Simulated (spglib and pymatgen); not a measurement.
## Eu₂Si in Pnma

Space group Pnma (No. 62); a = 7.6056 Å, b = 4.9643 Å, c = 9.3674 Å, α = β = γ = 90.00°

```json
[
 {"atom": "Eu", "site": "4c", "symmetry": ".m.", "x": "0.0218", "y": "0.2500", "z": "0.1819"},
 {"atom": "Eu", "site": "4c", "symmetry": ".m.", "x": "0.1574", "y": "0.2500", "z": "0.5775"},
 {"atom": "Si", "site": "4c", "symmetry": ".m.", "x": "0.2475", "y": "0.2500", "z": "0.8954"}
]
```

The cell is strained by -3 % along [111]; perpendicular directions and fractional coordinates are kept.

### Question
Which space group has the crystal after this change?

### Answer
Triclinic, point group -1 (order 2, from 8), Pearson symbol aP12. Geometry alone; nothing is said of energy. Sites in one of the equivalent settings:

Space group P-1 (No. 2); a = 4.9431 Å, b = 7.5288 Å, c = 9.2236 Å, α = 91.45°, β = 90.94°, γ = 90.76°

```csv
atom,site,symmetry,x,y,z
Eu,2i,1,0.2500,0.5218,0.3181
Eu,2i,1,0.2500,0.0218,0.1819
Eu,2i,1,0.7500,0.3426,0.0775
Eu,2i,1,0.2500,0.1573,0.5775
Si,2i,1,0.7500,0.2525,0.3954
Si,2i,1,0.2500,0.2475,0.8954
```

The structure is the DFT-relaxed one (GGA, GGA+U or r2SCAN) of Materials Project entry mp-1102477. Analysis: spglib and pymatgen, 0.01 Å.
